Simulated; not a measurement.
# A self-consistent single point of SiS₂ (Ibam, 6 atoms in the cell) with the unnamed code

Computed with PBEsol, PAW files made with PBE (plane waves; the unnamed code).

Input as run:

Input for the unnamed code:
```yaml
# SiS2
crystal:
  lattice:
    - [-2.874690, 4.910450, 2.774355]
    - [2.874690, -4.910450, 2.774355]
    - [2.874690, 4.910450, -2.774355]
  atoms:
    - { symbol: Si, position_ang: [0.000000, -0.000000, 4.161532] }
    - { symbol: Si, position_ang: [0.000000, 0.000000, 1.387177] }
    - { symbol: S, position_ang: [1.716535, 3.778591, 2.774355] }
    - { symbol: S, position_ang: [1.158155, 1.131859, 0.000000] }
    - { symbol: S, position_ang: [1.716535, 6.042309, -0.000000] }
    - { symbol: S, position_ang: [1.158155, -1.131859, 2.774355] }
kpoints:
  mp_grid:
    grid: [4, 4, 4]
hamiltonian:
  xc: pbesol
  pseudopotentials:
    paw: { folder: ./paw }
    kind: paw
scf:
  occupations:
    method: fixed
output:
  forces: true
  eigenvalues: true
  stress: true
```

Log, with long lists cut:

```
WARN basis.ecutwfc = 420 eV, the default
WARN dft: RAYON_NUM_THREADS=1 ignored (pool sized by the plan → 1); use --threads N
Pseudopotentials: kind: paw
Pseudopotential: Si, paw, valence charge 4
Pseudopotential: S, paw, valence charge 6
Crystal: 6 atoms, lattice volume = 156.651 Å³
Basis set: ecut = 420 eV, 3085 PW (Γ), exchange–correlation on 90×90×90 points (8 copies of the dense FFT grid, shifted against one another)
Bands: 22, of which v1, the nominal top of the filled ones, is band 16 counted from 1 (15 counted from 0)
Symmetry: 8 space group operations
Space group: Ibam (ITA 72), of the structure as read, at distance tolerance 5.4e-5 Å
k-points: 18 of 64
PAW frozen core: Si, regenerated for the run's functional, and the local potential with it
PAW frozen core: S, regenerated for the run's functional, and the local potential with it
Initial density: superposition of atomic densities (chi_scale 0.1, normalization cell, long waves kept (reshape's long-wave potential 0.02 eV rms))
Initial wavefunctions: pseudopotential atomic-orbital guess
Eigensolver: davidson
Functional: x = pbesol(κ = 0.804, μ = 0.12345679012345678), c = pbesol(β = 0.046)
SCF iter   1: F=—  HF=-4787.621258 eV  |F-HF|=—  |Δ(HF+E_count)|=         —  Δρ=4.10e-2  dr2=3.31e0  ethr=3.10e-3  ⟨swp⟩=6.4  Hψ=2184  notcnv=0  defer=65
all-band conjugate gradients solve this SCF's bands
preconditioner: auto → Resta (q_TF=auto, 2.094 Å⁻¹)
SCF iter   2: F=—  HF=-4786.698769 eV  |F-HF|=—  |Δ(HF+E_count)|=   9.22e-1  Δρ=1.98e-2  dr2=6.32e-1  ethr=3.10e-3  ⟨swp⟩=3.8  Hψ=895  notcnv=0  defer=69
SCF iter   3: F=—  HF=-4786.529313 eV  |F-HF|=—  |Δ(HF+E_count)|=   1.69e-1  Δρ=3.54e-3  dr2=1.57e-2  ethr=1.97e-3  ⟨swp⟩=2.8  Hψ=651  notcnv=0  defer=71
SCF iter   4: F=—  HF=-4786.535889 eV  |F-HF|=—  |Δ(HF+E_count)|=   6.58e-3  Δρ=6.36e-4  dr2=1.12e-3  ethr=4.90e-5  ⟨swp⟩=2.4  Hψ=648  notcnv=0  defer=72
SCF iter   5: F=—  HF=-4786.536705 eV  |F-HF|=—  |Δ(HF+E_count)|=   8.16e-4  Δρ=2.34e-4  dr2=1.21e-4  ethr=3.51e-6  ⟨swp⟩=2.2  Hψ=626  notcnv=0  defer=72
SCF iter   6: F=—  HF=-4786.536934 eV  |F-HF|=—  |Δ(HF+E_count)|=   2.28e-4  Δρ=3.81e-5  dr2=2.04e-6  ethr=3.78e-7  ⟨swp⟩=2.0  Hψ=673  notcnv=0  defer=72
SCF iter   7: F=—  HF=-4786.536984 eV  |F-HF|=—  |Δ(HF+E_count)|=   5.04e-5  Δρ=8.30e-6  dr2=1.60e-7  ethr=6.38e-9  ⟨swp⟩=2.3  Hψ=699  notcnv=0  defer=67
SCF iter   8: F=-4786.536985 eV  HF=-4786.536985 eV  |F-HF|=1.56e-8  |Δ(HF+E_count)|=   4.42e-7  Δρ=1.59e-6  dr2=6.56e-9  ethr=3.13e-10  ⟨swp⟩=16.7  Hψ=2929  notcnv=0
SCF 1 converged in 8 iterations: F = -4786.536985 eV  dr2 = 6.56e-9
SCF converged after 8 iterations
Free energy (F): -4786.536985 eV
Harris-Foulkes:  -4786.536985 eV  (|F-HF|=1.56e-8)
Internal energy: -4786.536985 eV  (E = F + TS)
E sigma→0 (E₀):  -4786.536985 eV
Fermi energy:    2.328154 eV
--- Per-component energies (eV) ---
  E_band       = -100.898524
  E_kinetic    = 508.624688
  E_local      = -938.986741  (includes V_loc(G=0)·N_el)
  E_nonlocal   = 182.938858
  E_hartree    = 307.462403
  E_xc         = -464.159007
  E_vxc        = -426.101631  (∫ρ·V_xc dr)
  E_paw        = -3364.741693  (= ΣΔE_a)
  E_vpaw       = -42.297432  (= ΣTr[D̂ρ^β])
  E_aug_tail   = 0.000067  (compensation charges beyond the density's cutoff)
  E_ewald      = -1017.986479
  E_core_change = 0.310919  (= ΣΔE_core)
  E_smearing   = -0.000000  (= −TS)
  E_closure    = 0.000000  (closes the sum)
  Σ components = -4786.536985   (vs F -4786.536985, Δ=0.00e0)
--- Forces (eV/Å), atoms counted from 1 ---
  atom   1  Si     0.00000000     0.00000000     0.00000000
  atom   2  Si     0.00000000     0.00000000     0.00000000
  atom   3  S     -0.13743038    -0.14615742    -0.00000000
  atom   4  S      0.13743038     0.14615742     0.00000000
  atom   5  S     -0.13743038     0.14615742     0.00000000
  atom   6  S      0.13743038    -0.14615742     0.00000000
  max |Σ_I F_I| component: 2.78e-17 eV/Å
--- Stress (GPa, compression-positive) ---
        0.689105       0.000000       0.000000
        0.000000       0.622350       0.000000
        0.000000       0.000000       0.354567
  P = ⅓ Tr σ = 0.5553 GPa (5.553 kbar)
  The stress holds the Pulay correction. Without it, at fixed plane waves, as pw.x and ABINIT print it: P = 0.5424 GPa
--- Band table (eV; the first three rows and the last of 18) ---
  k-point 0: bands = ["-12.2667", "-10.1796", "-9.5975", "-9.4887", "-5.2617", "-3.5216", "-2.4290", "-1.5806", "-1.4548", "-0.4494", "-0.4310", "0.4452", "0.6717", "1.4560", "1.5382", "1.9232", "5.9522", "6.1872", "6.3632", "7.7052", "8.2943", "8.6367"]
  k-point 1: bands = ["-12.2200", "-10.1817", "-9.6638", "-9.5414", "-5.2731", "-3.3514", "-2.4252", "-1.5451", "-1.4051", "-0.5107", "-0.2733", "0.5724", "0.6754", "0.8378", "1.4430", "2.1408", "6.3946", "6.4324", "6.7446", "7.2539", "7.8370", "8.2939"]
  k-point 2: bands = ["-12.1704", "-10.1810", "-9.7526", "-9.5760", "-5.2841", "-3.1811", "-2.3635", "-1.5917", "-1.2518", "-0.5957", "-0.0814", "0.2842", "0.4512", "0.9657", "1.2852", "2.3062", "6.2939", "6.9076", "7.0505", "7.1507", "7.6240", "8.4901"]
  k-point 17: bands = ["-12.1452", "-10.1982", "-9.7657", "-9.6316", "-5.3726", "-3.0736", "-2.0724", "-1.2828", "-1.1723", "-0.0013", "0.1030", "0.1392", "0.3673", "0.4002", "0.9063", "2.1475", "5.2657", "6.3228", "6.5738", "7.2607", "7.2820", "8.2774"]
```

The run converged in 8 iterations.

The starting cell comes from a database of computed structures (which also holds hypothetical and non-ambient phases and stackings), without a prior relaxation at this level. The unnamed code's pressure includes its estimate of the finite-basis (Pulay) stress.
